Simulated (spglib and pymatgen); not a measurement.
A powder of La5SbPb3 is hexagonal.

Simulated powder pattern, Mo Kα, λ = 0.71073 Å (kinematic, ideal powder, no thermal factors, no anomalous dispersion; the 18 strongest lines at most, above 1 %, up to 2θ = 45°):

| 2θ (°) | I/Imax (%) |
|---|---|
| 9.98 | 9.8 |
| 11.34 | 16 |
| 13.79 | 77 |
| 14.01 | 100 |
| 14.25 | 68 |
| 18.07 | 28 |
| 20.04 | 24 |
| 21.22 | 25 |
| 21.54 | 9.6 |
| 22.78 | 14 |
| 24.27 | 13 |
| 24.68 | 14 |
| 25.92 | 16 |
| 26.49 | 12 |
| 26.98 | 24 |
| 30.64 | 9.7 |
| 35.62 | 8.9 |
| 40.09 | 8.9 |

**Question.** Index the lines and give the lattice centring and cell parameters.

**Answer.** Centring P, a = b = 9.923 Å, c = 7.196 Å, α = β = 90.00°, γ = 120.00°. Lines: 9.98° (1 1 -2 1), 11.34° (0002), 13.79° (2 1 -3 1), 14.01° (1 1 -2 2), 14.25° (3 0 -3 0), 18.07° (3 1 -4 1), 20.04° (2 2 -4 2), 21.22° (2 1 -3 3), 21.54° (3 2 -5 1), 22.78° (0004), 24.27° (3 1 -4 3), 24.68° (4 1 -5 2), 25.92° (4 2 -6 1), 26.49° (5 0 -5 2), 26.98° (3 0 -3 4), 30.64° (4 2 -6 3), 35.62° (5 3 -8 2)+(7 0 -7 2), 40.09° (6 3 -9 2). The structure behind the pattern has space group P6₃/mcm (No. 193); the lines alone need not fix it.

Coordinates from mp-1211529 of the Materials Project (computed, not measured). By spglib and pymatgen, symprec 0.01 Å.
